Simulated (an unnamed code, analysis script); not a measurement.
# Calculated records

**Energy of spin spirals in CrPdO2**

Symmetry: R-3m, No. 166, trigonal system. The conventional cell has a = 2.944 Å, b = 2.944 Å, c = 18.058 Å, α = 90.00°, β = 90.00°, γ = 120.00°. Cr has 6 O at 1.97 Å nearest. Pd has 2 O at 2.01 Å nearest. O has 3 Cr at 1.97 Å and 1 Pd at 2.01 Å nearest. Farther neighbours and most contacts between anions are not listed.

- method: PBE with U = 3.5 eV on Cr d, PAW set soft_2; spin spirals by the generalised Bloch theorem, no spin–orbit coupling (and 2 further levels or steps)
- program: the unnamed code and analysis script 1
- settings of one run: cutoff 420 eV, 12×12×12 k-mesh, Fermi-Dirac occupations, smearing width 0.05 eV, cone angle 90 °, wavevectors 7, starting moments 2.45 0 0 0 μB
- notes: The program’s warnings: filled band counts differ across k points and symmetry auto disabled. No spin model is given, since the shells that these points fix do not link the atoms in all directions.
- lowest point of the path: q = (0.5, 0, 0), -2.35 meV a magnetic atom from q = 0
- highest point: 2.34 meV a magnetic atom

The lowest point, q = (0.5, 0, 0), gains only 2.4 meV a magnetic atom, so little that mesh and basis steps could decide it. The moments change by at most 2 % from their size at q = 0, so they are nearly rigid.

Measured cost of this study's runs, whether or not they are used above (unnamed code, CrPdO2, 4 atoms, cutoff 420 eV), on shared hosts:

| run | level | k-mesh | hardware | runs | wall time |
| --- | --- | --- | --- | --- | --- |
| SCF | PBE+U, spin-polarised | 10×10×10 | 1 thread of Arm Neoverse V1 | 1 | 31 s |
| SCF, from a saved state | PBE+U, spin-polarised | 15×15×15 | 4 threads of Arm Neoverse V1 | 1 | 13 s |
| SCF, from a saved state | PBE+U, spin spiral | 12×12×12 | 2 threads of Arm Neoverse V1 | 7 | 11 to 14 min each |

Each time is that of one step. Some steps read the files of earlier runs, which need not all be listed here.

[Hosts, paths, dates, database ids (printed as entryN), source tags and the programs' standing remarks are cut or masked in the printed files.]
